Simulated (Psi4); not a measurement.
A dimer, CO2 ··· CH4O (SMILES O=C=O and CO), singlet; the first 3 atoms form monomer A.

```
9

O      1.1597    -0.0009     0.0000
C      0.0000     0.0000     0.0000
O     -1.1597     0.0009     0.0000
C      1.3722     0.2386    -3.9277
O      1.0029     1.4316    -3.2503
H      1.8897     0.4423    -4.8717
H      0.4494    -0.2950    -4.1509
H      2.0043    -0.4091    -3.3101
H      1.8007     1.9260    -3.0387
```

### Question
What interaction energy does Psi4 with SAPT0/jun-cc-pVDZ, frozen core give, and which attractive term is the largest?

### Answer
Total -5.84 kJ/mol: electrostatics -4.92, exchange 1.29, induction -0.29, dispersion -1.92. The most attractive term is electrostatics.
